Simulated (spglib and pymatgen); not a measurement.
Space group R-3, hexagonal axes (No. 148); a = b = 8.604 Å, c = 23.228 Å, α = β = 90.00°, γ = 120.00°

```json
[
 {"atom": "Li", "site": "18f", "symmetry": "1", "x": "0.2868", "y": "0.3148", "z": "0.0481"},
 {"atom": "Mo", "site": "6c", "symmetry": "3.", "x": "0.0000", "y": "0.0000", "z": "0.3478"},
 {"atom": "Mo", "site": "6c", "symmetry": "3.", "x": "0.0000", "y": "0.0000", "z": "0.1452"},
 {"atom": "P", "site": "18f", "symmetry": "1", "x": "0.3729", "y": "0.0415", "z": "0.0822"},
 {"atom": "O", "site": "18f", "symmetry": "1", "x": "0.4165", "y": "0.1790", "z": "0.0306"},
 {"atom": "O", "site": "18f", "symmetry": "1", "x": "0.0562", "y": "0.2216", "z": "0.0882"},
 {"atom": "O", "site": "18f", "symmetry": "1", "x": "0.0949", "y": "0.5277", "z": "0.0642"},
 {"atom": "O", "site": "18f", "symmetry": "1", "x": "0.2009", "y": "0.1946", "z": "0.1966"}
]
```

Which tensor components does the point group allow?


```
Quantity                                                                                                             Result
------------------------  -------------------------------------------------------------------------------------------------
Point group                                                                                                              -3
Centre of inversion                                                                                                     yes
Chiral (Sohncke) group                                                                                                   no
Spontaneous polarisation                                                                                          forbidden
Dielectric tensor                                                                     2 independent; non-zero ε11, ε22, ε33
Piezoelectric tensor                                                                                               all zero
Elastic tensor            7 independent; non-zero C11, C12, C13, C14, C15, C22, C23, C24, C25, C33, C44, C46, C55, C56, C66
```

(Cartesian frame: a along x, b in the xy plane; Voigt indices.)

Structure: Materials Project mp-27003, relaxed with DFT. Worked out with spglib and pymatgen to 0.01 Å.
